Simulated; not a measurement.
Worked example: self-consistent single point of LaBr₃ (P6_3/m, 8 atoms in the cell) in the unnamed code.

Level of theory: PBEsol, default PAW files made with PBE (plane waves; the unnamed code).

```
LaBr3
1.0
    7.95973     0.00000     0.00000
   -3.97986     6.89333     0.00000
    0.00000     0.00000     4.45758
La Br
2 6
Direct
  0.66667   0.33333   0.75000
  0.33333   0.66667   0.25000
  0.61345   0.70020   0.75000
  0.38655   0.29980   0.25000
  0.91325   0.61345   0.25000
  0.08675   0.38655   0.75000
  0.29980   0.91325   0.75000
  0.70020   0.08675   0.25000
```

Reference input (self-consistent single point, DFT, HSE06, plane waves, default PAW files made with PBE): basis.ecutwfc = 420 eV; kpoints.mp_grid.grid = 2 2 3; hamiltonian.xc = hse06; hamiltonian.pseudopotentials = {kind: paw} (the program's default PAW files); scf.occupations.method = gaussian; scf.occupations.width = 0.01 eV. This run's input differs from it in these lines:

Input for the unnamed code:
```diff
@@ -20,3 +20,3 @@
 hamiltonian:
-  xc: hse06
+  xc: pbesol
   pseudopotentials:
```

The program printed (abridged):

```
SCF iter   1: F=—  HF=-28757.651457 eV  |F-HF|=—  |Δ(HF+E_count)|=         —  Δρ=3.45e-3  dr2=3.01e-2  ethr=1.77e-3  ⟨swp⟩=7.5  Hψ=695  notcnv=0
all-band conjugate gradients solve this SCF's bands
preconditioner: auto → Resta (q_TF=auto, 2.182 Å⁻¹)
SCF iter   2: F=—  HF=-28757.652741 eV  |F-HF|=—  |Δ(HF+E_count)|=   1.28e-3  Δρ=1.81e-3  dr2=6.02e-3  ethr=4.70e-5  ⟨swp⟩=3.2  Hψ=366  notcnv=0
SCF iter   3: F=—  HF=-28757.656037 eV  |F-HF|=—  |Δ(HF+E_count)|=   3.30e-3  Δρ=3.73e-4  dr2=2.56e-4  ethr=9.41e-6  ⟨swp⟩=3.2  Hψ=348  notcnv=0
SCF iter   4: F=—  HF=-28757.656295 eV  |F-HF|=—  |Δ(HF+E_count)|=   2.58e-4  Δρ=8.02e-5  dr2=1.70e-5  ethr=3.99e-7  ⟨swp⟩=2.5  Hψ=279  notcnv=0
SCF iter   5: F=—  HF=-28757.656384 eV  |F-HF|=—  |Δ(HF+E_count)|=   8.89e-5  Δρ=1.54e-5  dr2=8.34e-7  ethr=2.66e-8  ⟨swp⟩=2.5  Hψ=280  notcnv=0
SCF iter   6: F=-28757.656385 eV  HF=-28757.656385 eV  |F-HF|=1.05e-7  |Δ(HF+E_count)|=   1.08e-6  Δρ=3.73e-6  dr2=6.67e-8  ethr=1.56e-10  ⟨swp⟩=9.0  Hψ=807  notcnv=0
SCF 1 converged in 6 iterations: F = -28757.656385 eV  dr2 = 6.67e-8
Free energy (F): -28757.656385 eV
Internal energy: -28757.656385 eV  (E = F + TS)
E sigma→0 (E₀):  -28757.656385 eV
Fermi energy:    6.210404 eV
--- Forces (eV/Å), atoms counted from 1 ---
  atom   1  La    -0.00000000    -0.00000000     0.00000000
  atom   2  La     0.00000000     0.00000000     0.00000000
  atom   3  Br    -0.01025123    -0.03038940     0.00000000
  atom   4  Br     0.01025123     0.03038940     0.00000000
  atom   5  Br     0.02119237    -0.02407253     0.00000000
  atom   6  Br    -0.02119237     0.02407253     0.00000000
  atom   7  Br     0.03144361     0.00631687     0.00000000
  atom   8  Br    -0.03144361    -0.00631687     0.00000000
--- Stress (GPa, compression-positive) ---
       -0.376650      -0.000000       0.000000
        0.000000      -0.376650       0.000000
        0.000000       0.000000      -0.436570
  P = ⅓ Tr σ = -0.3966 GPa (-3.966 kbar)
  The stress holds the Pulay correction. Without it, at fixed plane waves, as pw.x and ABINIT print it: P = -0.4109 GPa
```

The run converged in 6 iterations. Against the reference run the pressure goes from 1.51 to -0.40 GPa, the largest force goes from 0.063 to 0.032 eV/Å and the gap on the mesh goes from 4.631 to 3.109 eV.

The starting cell comes from a database of computed structures (which also holds hypothetical and non-ambient phases and stackings), without a prior relaxation at this level. Its lattice was rescaled by a random factor within 2.5 % of one. The unnamed code's pressure includes its estimate of the finite-basis (Pulay) stress.
